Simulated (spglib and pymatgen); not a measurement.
# HoCoC in P4₂/mmc

Space group P4₂/mmc (No. 131); a = 3.617 Å, b = 3.617 Å, c = 6.806 Å, α = 90.00°, β = 90.00°, γ = 90.00°

```json
[
 {"atom": "Ho", "site": "2e", "symmetry": "-4m2", "x": "0.0000", "y": "0.0000", "z": "0.2500"},
 {"atom": "Co", "site": "2b", "symmetry": "mmm.", "x": "0.5000", "y": "0.5000", "z": "0.5000"},
 {"atom": "C", "site": "2c", "symmetry": "mmm.", "x": "0.0000", "y": "0.5000", "z": "0.0000"}
]
```

Task: Expand the sites to the full conventional cell.

Result: 6 atoms, in fractional coordinates:

```json
[
 {"atom": "Ho", "x": "0.0000", "y": "0.0000", "z": "0.2500"},
 {"atom": "Ho", "x": "0.0000", "y": "0.0000", "z": "0.7500"},
 {"atom": "Co", "x": "0.5000", "y": "0.5000", "z": "0.0000"},
 {"atom": "Co", "x": "0.5000", "y": "0.5000", "z": "0.5000"},
 {"atom": "C", "x": "0.0000", "y": "0.5000", "z": "0.0000"},
 {"atom": "C", "x": "0.5000", "y": "0.0000", "z": "0.5000"}
]
```

The structure is the DFT-relaxed one (GGA, GGA+U or r2SCAN) of Materials Project entry mp-20906. (spglib and pymatgen; tolerance 0.01 Å.)
